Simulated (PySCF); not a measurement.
Gas-phase reaction: 3 Cl₂ + C₄H₁₀ (isobutane) = 2 CH₃Cl + 2 CH₂Cl₂

Energies from PySCF, thermal terms from the rigid-rotor harmonic-oscillator model, ideal gas at 1 bar. The comparison is the NASA 1993 polynomial table, which mixes measured and estimated data. † marks an energy on the PBE0/def2-TZVP geometry and frequencies; other levels use their own. CCSD(T) freezes the core. 6-31G* has spherical d functions here. All species are closed-shell singlets. CCSD(T) isn't extrapolated to the basis-set limit. The harmonic model lacks anharmonicity and excited electronic states, which grow with temperature; levels with a mode under 35 cm⁻¹ are left out. Internal rotation in C₄H₁₀ (isobutane) is treated as a harmonic vibration of one conformer, which makes the entropy rough.

log10 K (1 bar standard state):

```csv
T (K),table,BLYP/def2-TZVP†,CCSD(T)/def2-SVP†,HF/6-31G*,M06-2X/def2-TZVP†
800,16.4,15.8,17.0,22.8,17.1
1400,10.0,9.7,10.4,13.7,10.5
1600,8.9,8.7,9.3,12.2,9.4
1800,8.1,7.9,8.4,11.0,8.5
2000,7.4,7.2,7.7,10.0,7.8
```
Ten kJ in ΔG° is worth 0.65 decades in K at 800 K and 0.26 at 2000 K.
